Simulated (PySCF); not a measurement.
Gas-phase reaction: SiOCl2 + Cl2 ⇌ SiCl3 + ClO

Energies from PySCF, thermal terms from the rigid-rotor harmonic-oscillator model, ideal gas at 1 bar. † marks an energy on the PBE0/def2-TZVP geometry and frequencies; other levels use their own. 6-31G* has spherical d functions here. Open shells (unrestricted): SiCl3 (multiplicity 2), ClO (multiplicity 2); the rest are closed-shell singlets. Spin-orbit splitting is ignored; it lowers the true energy and changes the entropy of ClO. B3LYP is the form with VWN-RPA correlation. SiOCl2: computed as isolated molecules; such fragments, hydroxides, amides, oligomers or adducts are transient or little studied in the gas.

B3LYP/6-31G* gives ΔH°(298 K) = 195 kJ.

**Question.** What do PBE/def2-TZVP†, r2SCAN/def2-TZVP†, PBE/def2-SVP give?

**Answer.** PBE/def2-TZVP†: 206 kJ; r2SCAN/def2-TZVP†: 196 kJ; PBE/def2-SVP: 194 kJ. For scale, ΔH°(298 K) is 195 kJ at this level, 230 kJ at ωB97M-V/def2-TZVP†, and runs from 182 to 480 kJ over the 14 levels computed († marks an energy on the PBE0/def2-TZVP geometry).
